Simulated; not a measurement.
# Hf2NCl2 MXene bilayer (AA) in a perpendicular field, part 2 of 4

Aim: how the Hf2NCl2 MXene bilayer (AA) screens a field along its normal, and what the field does to its bands. A positive field points along +c.

Plane-wave DFT, LDA, built-in PAW.

So far. Step 2 (Relaxing the slab): The lattice constant a goes from 3.217 to 3.324 Å.

### 3. Atoms held, field 0, start network

A sawtooth potential applies the field, turning back in the middle of the vacuum. With the dipole correction the typed value is the field outside the slab. The induced dipole is small, so the SCF threshold is tight.

The cell differs from the one that the last finished run ended in (c 61.826 → 32.283 Å).

input.yaml reads:

```yaml
crystal:
  lattice:
    - [3.3241476379, 0.0, 0.0]
    - [-1.662073819, 2.8787963004, 0.0]
    - [0.0, 0.0, 32.2834450238]
  atoms:
    - { symbol: Cl, position: [0.3333333333, 0.6666666667, 0.2787806566] }
    - { symbol: Hf, position: [0.6666666667, 0.3333333333, 0.3323792798] }
    - { symbol: "N", position: [0.0, 0.0, 0.3664123407] }
    - { symbol: Hf, position: [0.3333333333, 0.6666666667, 0.4004693548] }
    - { symbol: Cl, position: [0.6666666667, 0.3333333333, 0.4540762859] }
    - { symbol: Cl, position: [0.3333333333, 0.6666666667, 0.5459237141] }
    - { symbol: Hf, position: [0.6666666667, 0.3333333333, 0.5995306452] }
    - { symbol: "N", position: [0.0, 0.0, 0.6335876593] }
    - { symbol: Hf, position: [0.3333333333, 0.6666666667, 0.6676207202] }
    - { symbol: Cl, position: [0.6666666667, 0.3333333333, 0.7212193434] }
kpoints:
  mp_grid: { grid: [18, 18, 1] }
  band_path:
    path: [[0, 0, 0], [0.5, 0, 0], [0.33333333, 0.33333333, 0], [0, 0, 0]]
    npoints: 16
hamiltonian:
  xc: lda
scf:
  occupations: { method: fermi_dirac, width: 0.02585 }
  convergence: { dr2_threshold: 1.0e-10 }
efield:
  axis: 3
  dipole_correction: true
  ramp_position: 0.97
  ramp_width: 0.06
  amplitude: 0
output:
  dos: { projected: true, e_range: [-6, 5] }
  bader: true
  write_potential: true
  write_density: true
  volumetric_format: npy
  elf: true
```

Started as:

```console
> dft run input.yaml --threads 4 --pin off --max-ram 12288MiB --backend cpu --events-out ev --progress --plain --runs-dir out
```

Numbers of over 12 decimals in the logs are rounded to 6 here.

Log:

```text
[...]
Crystal: 10 atoms, lattice volume = 308.938 Å³
Basis set: ecut = 420 eV, 6131 PW (Γ)
Bands: 86, of which v1, the nominal top of the filled ones, is band 71 counted from 1 (70 counted from 0)
Symmetry: 6 space group operations
k-points: 37 of 324 (time reversal used)
[...]
SCF iter   1: F=—  HF=-66849.026351 eV  |F-HF|=—  |Δ(HF+E_count)|=         —  Δρ=6.30e-3  dr2=2.53e-1  ethr=1.77e-3  p=0.000 e·Å  D=2.25e-13 V/Å  ΔV_dip=-0.00 eV  dr2_dipole=2.20e-8  V_vac-E_F(+/−)=4.30/4.30 eV  ⟨swp⟩=8.3  Hψ=14341  notcnv=0  defer=58
efield: sawtooth ramp at fractional position 0.9700 (set: `efield.ramp_position`, or a place that a band, a saddle search or an elastic batch's reference lends), width 0.0600; the density the first Hamiltonian is built on has a dipole p = 0.000 e·Å; the dipole correction subtracts the counter field D = 2.25e-13 V/Å, which shifts the + side's vacuum level by -0.00 eV against the − side's; the planar-averaged density in the ramp window peaks in size at 1.4e-5 e/Å³
[...]
SCF iter   2: F=—  HF=-66848.998294 eV  |F-HF|=—  |Δ(HF+E_count)|=   2.81e-2  Δρ=3.87e-3  dr2=7.18e-2  ethr=1.78e-4  p=0.000 e·Å  D=2.68e-4 V/Å  ΔV_dip=-0.01 eV  dr2_dipole=6.27e-6  V_vac-E_F(+/−)=3.44/3.45 eV  ⟨swp⟩=3.3  Hψ=5525  notcnv=0  defer=304
[...]
SCF iter  10: F=-66848.978280 eV  HF=-66848.978280 eV  |F-HF|=7.28e-11  |Δ(HF+E_count)|=  4.37e-11  Δρ=1.29e-7  dr2=5.46e-11  ethr=1.00e-12  p=-0.000 e·Å  D=-1.64e-8 V/Å  ΔV_dip=0.00 eV  dr2_dipole=3.08e-14  V_vac-E_F(+/−)=3.60/3.60 eV  ⟨swp⟩=12.9  Hψ=16067  notcnv=0
SCF 1 converged in 10 iterations: F = -66848.978280 eV  dr2 = 5.46e-11
[...]
NSCF: frozen V_eff on 49 k-points
efield: sawtooth ramp at fractional position 0.9700 (kept from the solve that this one continues, or follows in the run), width 0.0600; the density the first Hamiltonian is built on has a dipole p = -0.000 e·Å; the dipole correction subtracts the counter field D = -1.64e-8 V/Å, which shifts the + side's vacuum level by +0.00 eV against the − side's; the planar-averaged density in the ramp window peaks in size at 1.5e-7 e/Å³
[...]
SCF converged after 10 iterations
Free energy (F): -66848.978280 eV
[...]
Internal energy: -66848.971288 eV  (E = F + TS)
E sigma→0 (E₀):  -66848.974784 eV
Entropy (-TS):   -0.006993 eV (-0.699 meV/atom)
Fermi energy:    6.794819 eV
Dipole field:    D = -0.000000 V/Å  (p = -0.000000 e·Å, saw-weighted, corrected)
Work function:   Φ+ = 3.5958 eV   Φ− = 3.5958 eV
Levels:          The Fermi level and band energies are counted from a zero that moves with the ramp; work functions are not
[...]
--- Band table (eV; the first three rows and the last of 37) ---
  k-point 0: bands = [... 67 lower, 2.6416, 6.0382, 6.0382, 6.0423, 6.0423, 7.2494, 7.2553, 7.5677, ... 11 higher]
  k-point 1: bands = [... 67 lower, 2.5886, 5.9019, 5.9050, 6.1168, 6.1222, 7.2548, 7.2686, 7.7519, ... 11 higher]
  k-point 2: bands = [... 67 lower, 2.4523, 5.5767, 5.5918, 6.3399, 6.3473, 7.2520, 7.2869, 7.9745, ... 11 higher]
  k-point 36: bands = [... 67 lower, 1.3097, 6.6122, 6.6122, 6.6251, 6.6251, 6.6896, 6.8436, 9.0970, ... 11 higher]
--- Bader charges: 10 sites ---
  site symbol  charge [e]  shift [e]
     0     Cl     -0.6877     0.0000
     1     Hf      1.6276     0.0022
     2      N     -1.8788     0.0044
     3     Hf      1.6264     0.0022
     4     Cl     -0.6875     0.0000
     5     Cl     -0.6875     0.0000
     6     Hf      1.6264     0.0022
     7      N     -1.8788     0.0044
     8     Hf      1.6276     0.0022
     9     Cl     -0.6877     0.0000
  estimated error of the sums over rays = 9.3e-4 e
```

It took 66 s on 4 threads of Intel Xeon Platinum 8488C (Sapphire Rapids), shared host; peak memory 1.6 GiB.

Numbers from this step:

```
energy at zero smearing   : -66848.9748 eV
work function, upper face : 3.596 eV
dipole along the normal   : -3.52e-7 e·Å
```

Running mean over a fixed 2.5 Å (it still follows the layers) of the planar mean; the ramp of the sawtooth is left out. Table of electron's electrostatic potential energy less the Fermi level by z:

| z (Å) | electron's electrostatic potential energy less the Fermi level (eV) |
| --- | --- |
| 4 | 3.60 |
| 5 | 3.60 |
| 6 | 3.58 |
| 7 | 3.13 |
| 8 | -1.07 |
| 9 | -5.37 |
| 10 | -9.98 |
| 11 | -11.1 |
| 12 | -12.1 |
| 13 | -10.5 |
| 14 | -9.02 |
| 15 | -3.79 |
| 16 | -0.787 |
| 17 | -2.82 |
| 18 | -7.57 |
| 19 | -10.3 |
| 20 | -11.9 |
| 21 | -11.7 |
| 22 | -10.2 |
| 23 | -7.04 |
| 24 | -2.36 |
| 25 | 2.40 |
| 26 | 3.56 |
| 27 | 3.59 |
| 28 | 3.60 |

The density of states has structure finer than the step of the table below, so its rows give means over 0.2 eV, whole bins alone (the curve runs from -6 to 1.99 eV). Peaks (eV: height): -5.64: 16.2, -5.48: 33.4, 1.72: 12.7.

Density of states against energy, zero at the Fermi level; means over each step:

| energy (eV) | density of states (states/eV a cell) |
| --- | --- |
| -5.8 | 11.4 |
| -5.6 | 16.5 |
| -5.4 | 20.1 |
| -5.2 | 9.07 |
| -5.0 | 8.29 |
| -4.8 | 5.17 |
| -4.6 | 1.72 |
| -4.4 | 1.30 |
| -4.2 | 0.523 |
| -4.0 | 0 |
| -3.8 | 0 |
| -3.6 | 0 |
| -3.4 | 0 |
| -3.2 | 0.0643 |
| -3.0 | 1.28 |
| -2.8 | 1.53 |
| -2.6 | 1.71 |
| -2.4 | 1.84 |
| -2.2 | 2.05 |
| -2.0 | 2.47 |
| -1.8 | 3.08 |
| -1.6 | 1.98 |
| -1.4 | 1.42 |
| -1.2 | 1.07 |
| -1.0 | 0.879 |
| -0.8 | 0.539 |
| -0.6 | 2.36 |
| -0.4 | 3.84 |
| -0.2 | 2.66 |
| 0.0 | 2.17 |
| 0.2 | 1.89 |
| 0.4 | 2.50 |
| 0.6 | 3.41 |
| 0.8 | 2.58 |
| 1.0 | 2.64 |
| 1.2 | 3.25 |
| 1.4 | 4.39 |
| 1.6 | 5.66 |
| 1.8 | 10.2 |

Projected DOS per atom over height of the atomic layer and energy from the Fermi level. Layers: Cl Hf N Hf Cl Cl Hf N Hf Cl from below.

Ten even steps from '0' (0.00 states/eV) to '9' (2.86 states/eV), each cell a mean:
```
0515005150
0212002120
0101001010
0101001010
0101001010
0101001010
0202002020
0000000000
0000000000
0101001010
0101001010
0101001010
0101001010
0101001010
0000000000
0000000000
0000000000
0000000000
2000220002
4020550204
8292882928
5161441615
```
Columns: height of the atomic layer (Å) from 9 to 23.3 (not evenly spaced); rows upwards: energy from the Fermi level (eV) from -5.96 to 1.96.

The electronic bands at the labelled points (eV, zero at the Fermi level):

| point | band 67 | band 68 | band 69 | band 70 | band 71 | band 72 | band 73 | band 74 |
| --- | --- | --- | --- | --- | --- | --- | --- | --- |
| Γ | -4.15 | -4.15 | -0.76 | -0.76 | -0.75 | -0.75 | 0.45 | 0.46 |
| halfway | -4.79 | -4.72 | -2.25 | -2.19 | 0.39 | 0.52 | 0.55 | 0.56 |
| M | -4.90 | -4.83 | -3.14 | -3.10 | 1.40 | 1.48 | 2.10 | 2.16 |
| halfway | -5.45 | -5.44 | -2.11 | -2.07 | 1.02 | 1.04 | 1.15 | 1.22 |
| K | -5.50 | -5.49 | -0.18 | -0.18 | -0.17 | -0.17 | -0.11 | 0.05 |
| halfway | -5.24 | -5.21 | -1.84 | -1.72 | -0.62 | -0.62 | 1.68 | 1.79 |
| Γ | -4.15 | -4.15 | -0.76 | -0.76 | -0.75 | -0.75 | 0.45 | 0.46 |

ELF in the ca plane at fractional y = 0.333, with atoms of Hf and Cl within 0.2 Å of it. It is the smooth field of the valence electrons, not physical close to the nuclei.

Ten even steps from '0' (0.00) to '9' (0.88), each cell a mean:
```
23211489997301345313552232112699997420000000
23322798899600011127996223224898999631000000
23324885599710000148998423326873799741000000
23323797799710001138998323225886899741000000
23212599998400233225774223213799998520000000
32111268875102567521222332111478875210000000
52222113321004788741124542221123221000000000
53233111100005888852135642232111100000000000
43121135653003688731113442221256643100000000
```
Columns run along c (16.0 Å, from fractional 0.37 to 0.86 of the cell), rows up along a (3.3 Å). Atoms in or near the plane, at fractional coordinates: Cl at (0.45, 0.67), Hf at (0.60, 0.67), Cl at (0.72, 0.67).

Valence density in the ca plane at fractional y = 0.333, with atoms of Hf and Cl within 0.2 Å of it. It is the smooth field of the valence electrons, not physical close to the nuclei.

Ten steps, logarithmic in the rise over the least value, from '0' (0 e/Å³) to '9' (26 e/Å³), each cell a mean:
```
00000000000000000001111344311111122332100001
00000000000000000000013688621111124443100000
00000000000000000000014899731111134234200000
00000000000000000000013799731111134343200000
00000000000000000000112566421111123432100000
00000000000000000011111222211111112221000011
00000000000000000012221111122222111100000012
00000000000000000012221111122233210000000012
00000000000000000011211111122222111110000011
```
Columns run along c (16.0 Å, from fractional 0.06 to 0.55 of the cell), rows up along a (3.3 Å). Atoms in or near the plane, at fractional coordinates: Hf at (0.33, 0.67), Cl at (0.45, 0.67).

Electrostatic potential energy in the ca plane at fractional y = 0.333, with atoms of Hf and Cl within 0.2 Å of it. With pseudopotentials it is smooth inside the atoms' cores, unlike the true potential.

Values in eV, 5 rows by 16 columns, each cell a mean:
```
 10  10  10  10  10   8   1 -24  -8   4   2 -18   2  10   7  -8
 10  10  10  10  10   9  -5 -33 -18   6  -1 -36  -9  10   7 -19
 10  10  10  10  10   8   0 -25  -8   4   2 -19   2  10   7  -9
 10  10  10  10  10   5   4   2   4  -4  -1   6   9   9   3   4
 10  10  10  10  10   5   4   2   4  -4  -1   7   9   9   3   4
```
Columns run along c (16.0 Å, from fractional 0.10 to 0.60 of the cell; values clipped at the 3rd and 97th percentile), rows up along a (3.3 Å). Atoms in or near the plane, at fractional coordinates: Hf at (0.33, 0.67), Cl at (0.45, 0.67).

The work function of the upper face is 3.60 eV.

### 4. Single point, field 0.03 V/Å

input.yaml: that of step 3 with these lines changed.

```diff
@@ -31,6 +31,4 @@
   ramp_width: 0.06
-  amplitude: 0
+  amplitude: 0.03
 output:
-  dos: { projected: true, e_range: [-6, 5] }
-  bader: true
   write_potential: true
@@ -38,2 +36 @@
   volumetric_format: npy
-  elf: true
```

Log:

```text
[...]
Crystal: 10 atoms, lattice volume = 308.938 Å³
Basis set: ecut = 420 eV, 6131 PW (Γ)
Bands: 86, of which v1, the nominal top of the filled ones, is band 71 counted from 1 (70 counted from 0)
Symmetry: 6 space group operations
k-points: 37 of 324 (time reversal used)
[...]
k-point 0: bands = [... 67 lower, 2.6418, 6.0381, 6.0381, 6.0423, 6.0423, 7.2492, 7.2555, 7.5677, ... 11 higher]
  k-point 1: bands = [... 67 lower, 2.5887, 5.9019, 5.9050, 6.1167, 6.1222, 7.2547, 7.2687, 7.7519, ... 11 higher]
  k-point 2: bands = [... 67 lower, 2.4524, 5.5767, 5.5918, 6.3399, 6.3473, 7.2519, 7.2869, 7.9744, ... 11 higher]
  k-point 36: bands = [... 67 lower, 1.3096, 6.6120, 6.6122, 6.6243, 6.6259, 6.6896, 6.8436, 9.0970, ... 11 higher]
[key lines of the parts left out:]
SCF converged after 13 iterations
Free energy (F): -66848.978653 eV
Fermi energy:    6.794794 eV
Dipole field:    D = 0.014578 V/Å  (p = 0.024889 e·Å, saw-weighted, corrected)
```

It took 56 s on 4 threads; peak memory 1.5 GiB; 3.6 min of CPU time.

The dipole is 0.0249 e·Å.

### 5. Single point, field -0.03 V/Å

input.yaml: that of step 4 with these lines changed.

```diff
@@ -31,3 +31,3 @@
   ramp_width: 0.06
-  amplitude: 0.03
+  amplitude: -0.03
 output:
```

Log:

```text
[...]
Crystal: 10 atoms, lattice volume = 308.938 Å³
Basis set: ecut = 420 eV, 6131 PW (Γ)
Bands: 86, of which v1, the nominal top of the filled ones, is band 71 counted from 1 (70 counted from 0)
Symmetry: 6 space group operations
k-points: 37 of 324 (time reversal used)
[...]
k-point 0: bands = [... 67 lower, 2.6418, 6.0381, 6.0381, 6.0423, 6.0423, 7.2492, 7.2555, 7.5677, ... 11 higher]
  k-point 1: bands = [... 67 lower, 2.5887, 5.9019, 5.9050, 6.1167, 6.1222, 7.2547, 7.2687, 7.7519, ... 11 higher]
  k-point 2: bands = [... 67 lower, 2.4524, 5.5767, 5.5918, 6.3399, 6.3473, 7.2519, 7.2869, 7.9744, ... 11 higher]
  k-point 36: bands = [... 67 lower, 1.3096, 6.6120, 6.6122, 6.6243, 6.6259, 6.6896, 6.8436, 9.0970, ... 11 higher]
[key lines of the parts left out:]
SCF converged after 13 iterations
Free energy (F): -66848.978653 eV
Fermi energy:    6.794794 eV
Dipole field:    D = -0.014578 V/Å  (p = -0.024889 e·Å, saw-weighted, corrected)
```

It took 45 s on 4 threads; peak memory 1.5 GiB.

The dipole is -0.0249 e·Å.

### 6. Atoms held, field 0.15 V/Å

input.yaml: that of step 5 with these lines changed.

```diff
@@ -29,5 +29,5 @@
   dipole_correction: true
-  ramp_position: 0.97
-  ramp_width: 0.06
-  amplitude: -0.03
+  ramp_position: 0.9604
+  ramp_width: 0.0793
+  amplitude: 0.15
 output:
```

Log:

```text
[...]
Crystal: 10 atoms, lattice volume = 308.938 Å³
Basis set: ecut = 420 eV, 6131 PW (Γ)
Bands: 86, of which v1, the nominal top of the filled ones, is band 71 counted from 1 (70 counted from 0)
Symmetry: 6 space group operations
k-points: 37 of 324 (time reversal used)
[...]
k-point 0: bands = [... 67 lower, 2.6452, 6.0372, 6.0372, 6.0418, 6.0418, 7.2452, 7.2576, 7.5662, ... 11 higher]
  k-point 1: bands = [... 67 lower, 2.5919, 5.9006, 5.9048, 6.1158, 6.1217, 7.2521, 7.2695, 7.7497, ... 11 higher]
  k-point 2: bands = [... 67 lower, 2.4551, 5.5757, 5.5913, 6.3390, 6.3468, 7.2504, 7.2867, 7.9723, ... 11 higher]
  k-point 36: bands = [... 67 lower, 1.3090, 6.6107, 6.6116, 6.6207, 6.6286, 6.6886, 6.8431, 9.0959, ... 11 higher]
[key lines of the parts left out:]
SCF converged after 13 iterations
Free energy (F): -66848.987614 eV
Fermi energy:    6.794038 eV
Dipole field:    D = 0.072892 V/Å  (p = 0.124449 e·Å, saw-weighted, corrected)
```

Run time: 44 s. Hardware: 4 threads; peak memory 1.5 GiB.

The dipole is 0.124 e·Å.

### 7. Single point, field 0.25 V/Å

input.yaml: that of step 6 with these lines changed.

```diff
@@ -31,3 +31,3 @@
   ramp_width: 0.0793
-  amplitude: 0.15
+  amplitude: 0.25
 output:
```

Log:

```text
[...]
Crystal: 10 atoms, lattice volume = 308.938 Å³
Basis set: ecut = 420 eV, 6131 PW (Γ)
Bands: 86, of which v1, the nominal top of the filled ones, is band 71 counted from 1 (70 counted from 0)
Symmetry: 6 space group operations
k-points: 37 of 324 (time reversal used)
[...]
k-point 0: bands = [... 67 lower, 2.6505, 6.0356, 6.0356, 6.0409, 6.0409, 7.2401, 7.2594, 7.5637, ... 11 higher]
  k-point 1: bands = [... 67 lower, 2.5969, 5.8987, 5.9043, 6.1143, 6.1208, 7.2479, 7.2706, 7.7462, ... 11 higher]
  k-point 2: bands = [... 67 lower, 2.4596, 5.5740, 5.5906, 6.3375, 6.3459, 7.2478, 7.2864, 7.9682, ... 11 higher]
  k-point 36: bands = [... 67 lower, 1.3081, 6.6084, 6.6104, 6.6176, 6.6303, 6.6870, 6.8422, 9.0940, ... 11 higher]
[key lines of the parts left out:]
SCF converged after 13 iterations
Free energy (F): -66849.004208 eV
Fermi energy:    6.792778 eV
Dipole field:    D = 0.121497 V/Å  (p = 0.207431 e·Å, saw-weighted, corrected)
```

Elapsed: 46 s, on 4 threads; peak memory 1.5 GiB; 3 min of CPU time.

The dipole is 0.207 e·Å.

### 8. Atoms held, field -0.25 V/Å

input.yaml: that of step 7 with these lines changed.

```diff
@@ -31,4 +31,6 @@
   ramp_width: 0.0793
-  amplitude: 0.25
+  amplitude: -0.25
 output:
+  dos: { projected: true, e_range: [-6, 5] }
+  bader: true
   write_potential: true
@@ -36 +38,2 @@
   volumetric_format: npy
+  elf: true
```

Log:

```text
[...]
Crystal: 10 atoms, lattice volume = 308.938 Å³
Basis set: ecut = 420 eV, 6131 PW (Γ)
Bands: 86, of which v1, the nominal top of the filled ones, is band 71 counted from 1 (70 counted from 0)
Symmetry: 6 space group operations
k-points: 37 of 324 (time reversal used)
[...]
--- Bader charges: 10 sites ---
  site symbol  charge [e]  shift [e]
     0     Cl     -0.6794     0.0000
     1     Hf      1.6332     0.0022
     2      N     -1.8791     0.0044
     3     Hf      1.6262     0.0022
     4     Cl     -0.6874     0.0000
     5     Cl     -0.6876     0.0000
     6     Hf      1.6267     0.0022
     7      N     -1.8785     0.0044
     8     Hf      1.6220     0.0022
     9     Cl     -0.6959     0.0000
  estimated error of the sums over rays = 9.7e-4 e
[key lines of the parts left out:]
SCF converged after 13 iterations
Free energy (F): -66849.004208 eV
Fermi energy:    6.793192 eV
Dipole field:    D = -0.121497 V/Å  (p = -0.207432 e·Å, saw-weighted, corrected)
```

Run time: 62 s. Hardware: 4 threads; peak memory 1.6 GiB; 4 min of CPU time.

The dipole is -0.207 e·Å.

### 9. Response, atoms held

This step: plane-wave DFT, LDA, built-in PAW; response to a field along the normal, atoms held.

The dipoles give the slope, and the difference of two potentials shows where the field is screened.

Numbers from this step:

```
equivalent conductor thickness p/(ε₀AE) : 15.69 Å
distance between the outer atoms        : 14.28 Å
```

Dipole of the cell against applied field:

| applied field (V/Å) | dipole of the cell (e·Å) |
| --- | --- |
| -0.250 | -0.207 |
| -0.030 | -0.0249 |
| 0.000 | -3.5e-7 |
| 0.030 | 0.0249 |
| 0.150 | 0.124 |
| 0.250 | 0.207 |

Local field over the applied field, running mean. From the potentials at -0.03 and 0.03 V/Å; running mean over 2.5 Å. The local field over applied field by z:

| z (Å) | local field over applied field |
| --- | --- |
| 5 | 0.998 |
| 6 | 0.982 |
| 7 | 0.862 |
| 8 | 0.548 |
| 9 | 0.248 |
| 10 | 0.107 |
| 11 | 0.0604 |
| 12 | 0.00414 |
| 13 | -0.00404 |
| 14 | -5.8e-4 |
| 15 | -0.00324 |
| 16 | -0.00536 |
| 17 | -0.00373 |
| 18 | -0.00122 |
| 19 | -0.00281 |
| 20 | -9.7e-4 |
| 21 | 0.0424 |
| 22 | 0.0919 |
| 23 | 0.191 |
| 24 | 0.450 |
| 25 | 0.787 |
| 26 | 0.967 |
| 27 | 0.997 |
| 28 | 1.000 |

Electrons, planar mean, per unit field. Table of induced electron density by z:

| z (Å) | induced electron density (e/Å³ per V/Å) |
| --- | --- |
| 4.5 | 1.9e-6 |
| 5.0 | 6.3e-6 |
| 5.5 | 2.1e-5 |
| 6.0 | 7.1e-5 |
| 6.5 | 2.4e-4 |
| 7.0 | 7.3e-4 |
| 7.5 | 0.00191 |
| 8.0 | 0.00351 |
| 8.5 | 0.00267 |
| 9.0 | 9.2e-4 |
| 9.5 | -4.9e-4 |
| 10.0 | -4.3e-4 |
| 10.5 | 0.00116 |
| 11.0 | 6.0e-4 |
| 11.5 | 1.4e-4 |
| 12.0 | 8.6e-5 |
| 12.5 | -1.2e-4 |
| 13.0 | -3.4e-5 |
| 13.5 | 8.6e-5 |
| 14.0 | -6.5e-5 |
| 14.5 | -2.9e-5 |
| 15.0 | 6.6e-5 |
| 15.5 | 4.9e-5 |
| 16.0 | 1.3e-5 |
| 16.5 | -3.1e-5 |
| 17.0 | -5.5e-5 |
| 17.5 | -5.6e-5 |
| 18.0 | 7.0e-5 |
| 18.5 | 1.0e-5 |
| 19.0 | -9.2e-5 |
| 19.5 | 9.1e-5 |
| 20.0 | 1.2e-4 |
| 20.5 | -2.2e-4 |
| 21.0 | -1.7e-4 |
| 21.5 | -0.00113 |
| 22.0 | -6.3e-4 |
| 22.5 | 8.9e-4 |
| 23.0 | -8.7e-5 |
| 23.5 | -0.00158 |
| 24.0 | -0.00351 |
| 24.5 | -0.00289 |
| 25.0 | -0.00130 |
| 25.5 | -4.5e-4 |
| 26.0 | -1.4e-4 |
| 26.5 | -4.2e-5 |
| 27.0 | -1.3e-5 |
| 27.5 | -3.7e-6 |
| 28.0 | -1.1e-6 |

By hand: between -0.03 and 0.03 V/Å the dipole changes by 0.04978 e·Å, a slope of 0.8296 e·Å²/V. A perfect conductor of thickness t has p = ε₀AEt, so t = 180.95 × 0.8296 / 9.570 = 15.69 Å (e/ε₀ = 180.95 V·Å, A in Å²).

The induced dipole is that of a conductor 15.69 Å thick.

(Continued in part 3 of 4.)

[Logs are printed without paths, hosts, clocks, repeated set-up lines and the standing remarks that a program may print on its own settings, such as how far it seeks lower states.]

[Hosts, paths, dates, database ids (printed as entryN), source tags and the programs' standing remarks are cut or masked in the printed files.]

[Maps of the electrostatic potential energy from the program leave out the sawtooth potential of an applied field or a dipole correction, so their vacuum need not be flat; planar profiles and work functions include it.]
